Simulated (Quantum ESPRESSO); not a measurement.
Electric field gradients in Sr₂H₃NO₆

```yaml
crystal:
  lattice:
    - [6.70433, 0.00000, 0.00000]
    - [-3.35216, 5.80612, 0.00000]
    - [0.00000, 0.00000, 3.59152]
  atoms:
    - { symbol: Sr, position: [0.66667, 0.33333, 0.50000] }
    - { symbol: Sr, position: [0.33333, 0.66667, 0.50000] }
    - { symbol: H, position: [0.67901, 0.67901, 0.00000] }
    - { symbol: H, position: [0.00000, 0.32099, 0.00000] }
    - { symbol: H, position: [0.32099, 0.00000, 0.00000] }
    - { symbol: N, position: [0.00000, 0.00000, 0.50000] }
    - { symbol: O, position: [0.18922, 0.18922, 0.50000] }
    - { symbol: O, position: [0.00000, 0.81078, 0.50000] }
    - { symbol: O, position: [0.81078, 0.00000, 0.50000] }
    - { symbol: O, position: [0.53341, 0.53341, 0.00000] }
    - { symbol: O, position: [0.00000, 0.46659, 0.00000] }
    - { symbol: O, position: [0.46659, 0.00000, 0.00000] }
```
Geometry: a computed entry of the Materials Project; it was not checked against measured cells. It is Sr2H3NO6 in P-62m; whether this form has been observed was not checked. Stability against distortions was not tested. Forces on the atoms reach 0.47 eV/Å at this level.

Convention: |Vzz| is the largest principal value, η_Q = (Vxx − Vyy)/Vzz, |C_Q| = |eQVzz/h|. Cores are frozen. Against all-electron runs on small test molecules, this scheme's |Vzz| missed by −3 to +1 % on H, under 1 % on N, −2 to +6 % on O. Sr had no test against all-electron runs. Static lattice: thermal averaging is not included.

Quadrupole moments taken as inputs (sizes, barn, from the tables of PySCF and pymatgen): ⁸⁷Sr 0.305, ²H 0.00286, ¹⁴N 0.0204, ¹⁷O 0.0256.

Problem. What do the calculations give at each independent site (field gradients by a PBE PAW density (pw.x of a modified build of Quantum ESPRESSO, JTH datasets) with the all-electron reconstruction of Petrilli and co-workers, 30 Ha, k-mesh 4×4×6 through Γ)?

Solution. 
```
site                   site symmetry  Vzz (a.u.)   η_Q  ∣C_Q∣ (MHz)
---------------------  -------------  ----------  ----  -----------
Sr (atoms 1, 2)                   -6      -0.376  0.00  26.9 (⁸⁷Sr)
H (atoms 3, 4, 5)                m2m       0.439  0.00    0.30 (²H)
N (atom 6)                      -62m      -0.066  0.00   0.32 (¹⁴N)
O1 (atoms 7, 8, 9)               m2m       2.235  0.78   13.4 (¹⁷O)
O2 (atoms 10, 11, 12)            m2m       1.327  0.00   7.98 (¹⁷O)
```
